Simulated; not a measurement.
Output of an unnamed-code run (abridged):

```
WARN dft: RAYON_NUM_THREADS=1 ignored (pool sized by the plan → 1); use --threads N
Pseudopotentials: kind: paw
Pseudopotential: Sn, paw, valence charge 14
Pseudopotential: Se, paw, valence charge 16
Crystal: 4 atoms, lattice volume = 203.656 Å³
Basis set: ecut = 420 eV, 3965 PW (Γ), exchange–correlation on 60×60×150 points (8 copies of the dense FFT grid, shifted against one another)
Bands: 36, of which v1, the nominal top of the filled ones, is band 30 counted from 1 (29 counted from 0)
Symmetry: 8 space group operations
Space group: P4mm (ITA 99), of the structure as read, at distance tolerance 5.9e-5 Å
k-points: 12 of 50
PAW frozen core: Sn, regenerated for the run's functional, and the local potential with it
PAW frozen core: Se, regenerated for the run's functional, and the local potential with it
Initial density: superposition of atomic densities (neutral atoms: chi_scale 0, normalization atom), corrected by the library's trained network
Initial wavefunctions: pseudopotential atomic-orbital guess
Eigensolver: davidson
Functional: x = pbesol(κ = 0.804, μ = 0.12345679012345678), c = pbesol(β = 0.046)
SCF iter   1: F=—  HF=-22749.305436 eV  |F-HF|=—  |Δ(HF+E_count)|=         —  Δρ=1.89e-3  dr2=1.91e-2  ethr=1.77e-3  ⟨swp⟩=7.4  Hψ=1834  notcnv=0
all-band conjugate gradients solve this SCF's bands
preconditioner: auto → Resta (q_TF=auto, 2.226 Å⁻¹)
SCF iter   2: F=—  HF=-22749.299718 eV  |F-HF|=—  |Δ(HF+E_count)|=   5.72e-3  Δρ=1.00e-3  dr2=3.64e-3  ethr=3.18e-5  ⟨swp⟩=2.0  Hψ=654  notcnv=0  defer=9
SCF iter   3: F=—  HF=-22749.299554 eV  |F-HF|=—  |Δ(HF+E_count)|=   1.64e-4  Δρ=4.57e-4  dr2=2.66e-3  ethr=6.07e-6  ⟨swp⟩=2.0  Hψ=698  notcnv=0  defer=9
SCF iter   4: F=—  HF=-22749.299280 eV  |F-HF|=—  |Δ(HF+E_count)|=   2.74e-4  Δρ=2.19e-4  dr2=3.15e-4  ethr=4.43e-6  ⟨swp⟩=2.0  Hψ=487  notcnv=0  defer=9
SCF iter   5: F=—  HF=-22749.299269 eV  |F-HF|=—  |Δ(HF+E_count)|=   1.11e-5  Δρ=9.16e-5  dr2=2.05e-5  ethr=5.25e-7  ⟨swp⟩=2.0  Hψ=488  notcnv=0  defer=9
SCF iter   6: F=—  HF=-22749.299238 eV  |F-HF|=—  |Δ(HF+E_count)|=   3.07e-5  Δρ=2.48e-5  dr2=1.48e-6  ethr=3.41e-8  ⟨swp⟩=2.8  Hψ=758  notcnv=0  defer=9
SCF iter   7: F=—  HF=-22749.299240 eV  |F-HF|=—  |Δ(HF+E_count)|=   2.09e-6  Δρ=7.54e-6  dr2=1.77e-7  ethr=2.46e-9  ⟨swp⟩=2.0  Hψ=730  notcnv=0  defer=9
SCF iter   8: F=-22749.299240 eV  HF=-22749.299240 eV  |F-HF|=1.55e-8  |Δ(HF+E_count)|=   1.21e-7  Δρ=2.11e-6  dr2=7.07e-9  ethr=1.67e-10  ⟨swp⟩=9.5  Hψ=1905  notcnv=0
SCF 1 converged in 8 iterations: F = -22749.299240 eV  dr2 = 7.07e-9
SCF converged after 8 iterations
Free energy (F): -22749.299240 eV
Harris-Foulkes:  -22749.299240 eV  (|F-HF|=1.55e-8)
Internal energy: -22749.299175 eV  (E = F + TS)
E sigma→0 (E₀):  -22749.299207 eV
Entropy (-TS):   -0.000065 eV (-0.016 meV/atom)
Fermi energy:    2.981009 eV
--- Per-component energies (eV) ---
  E_band       = -1320.350172
  E_kinetic    = 607.470604
  E_local      = -16566.247655  (includes V_loc(G=0)·N_el)
  E_nonlocal   = -1247.496876
  E_hartree    = 8269.329635
  E_xc         = -965.721404
  E_vxc        = -389.872247  (∫ρ·V_xc dr)
  E_paw        = -11859.156073  (= ΣΔE_a)
  E_vpaw       = -262.860820  (= ΣTr[D̂ρ^β])
  E_aug_tail   = -0.001207  (compensation charges beyond the density's cutoff)
  E_ewald      = -990.062779
  E_core_change = 2.586580  (= ΣΔE_core)
  E_smearing   = -0.000065  (= −TS)
  E_closure    = 0.000000  (closes the sum)
  Σ components = -22749.299240   (vs F -22749.299240, Δ=0.00e0)
--- Forces (eV/Å), atoms counted from 1 ---
  atom   1  Sn    -0.00000000    -0.00000000    -0.19308714
  atom   2  Sn    -0.00000000     0.00000000    -0.17375917
  atom   3  Se     0.00000000     0.00000000     0.31309327
  atom   4  Se     0.00000000     0.00000000     0.05374429
  max |Σ_I F_I| component: 8.75e-6 eV/Å
--- Stress (GPa, compression-positive) ---
       -1.007644      -0.000000       0.000000
       -0.000000      -1.007644      -0.000000
        0.000000      -0.000000       0.272755
  P = ⅓ Tr σ = -0.5808 GPa (-5.808 kbar)
  The stress holds the Pulay correction. Without it, at fixed plane waves, as pw.x and ABINIT print it: P = -0.5957 GPa
--- Band table (eV; the first three rows and the last of 12) ---
  k-point 0: bands = ["-44.7590", "-44.7572", "-44.7539", "-44.7516", "-44.7516", "-44.6990", "-44.6972", "-44.6957", "-44.6935", "-44.6935", "-18.7086", "-18.7002", "-18.6800", "-18.6552", "-18.6552", "-18.6179", "-18.6096", "-18.5964", "-18.5665", [...]
  k-point 1: bands = ["-44.7590", "-44.7572", "-44.7539", "-44.7516", "-44.7516", "-44.6990", "-44.6972", "-44.6957", "-44.6935", "-44.6935", "-18.7086", "-18.7002", "-18.6800", "-18.6552", "-18.6552", "-18.6179", "-18.6096", "-18.5964", "-18.5665", [...]
  k-point 2: bands = ["-44.7590", "-44.7572", "-44.7539", "-44.7516", "-44.7516", "-44.6990", "-44.6972", "-44.6957", "-44.6935", "-44.6935", "-18.7055", "-18.7028", "-18.6767", "-18.6564", "-18.6554", "-18.6149", "-18.6116", "-18.5948", "-18.5680", [...]
  k-point 11: bands = ["-44.7590", "-44.7571", "-44.7539", "-44.7516", "-44.7516", "-44.6990", "-44.6971", "-44.6957", "-44.6935", "-44.6935", "-18.7194", "-18.6916", "-18.6711", "-18.6584", "-18.6584", "-18.6233", "-18.6010", "-18.5873", [...]
```

The structure:

```xyz
4
Lattice="4.2982 0.0000 0.0000 0.0000 4.2982 0.0000 0.0000 0.0000 11.0237" Properties=species:S:1:pos:R:3 pbc="T T T"
Sn     2.1491     0.0000     4.1533
Sn     0.0000     2.1491     6.9203
Se     2.1491     0.0000     6.7910
Se     0.0000     2.1491     4.2326
```

Q: Write an input that gives this output.

A: Other spellings and defaults could give the same log, and not every line can be read from it. The input that was run (DFT, PBEsol, plane waves, default PAW files made with PBE):

Input for the unnamed code:
```yaml
crystal:
  lattice:
    - [4.29818600, 0.00000000, 0.00000000]
    - [0.00000000, 4.29818600, 0.00000000]
    - [0.00000000, 0.00000000, 11.02366200]
  atoms:
    - { symbol: Sn, position: [0.50000000, 0.00000000, 0.37676600] }
    - { symbol: Sn, position: [0.00000000, 0.50000000, 0.62777000] }
    - { symbol: Se, position: [0.50000000, 0.00000000, 0.61604000] }
    - { symbol: Se, position: [0.00000000, 0.50000000, 0.38396000] }
basis:
  ecutwfc: 420.0
kpoints:
  mp_grid: { grid: [5, 5, 2] }
hamiltonian:
  xc: pbesol
  pseudopotentials: { kind: paw }
scf:
  occupations: { method: fermi_dirac, width: 0.05 }
output:
  forces: true
  eigenvalues: true
  stress: true
```

The starting cell comes from a database of computed structures (which also holds hypothetical and non-ambient phases and stackings), without a prior relaxation at this level. Its lattice was rescaled by up to half a per cent. One atom was moved a little off its site on purpose. The unnamed code's pressure includes its estimate of the finite-basis (Pulay) stress.

The unnamed code is a first-principles code.
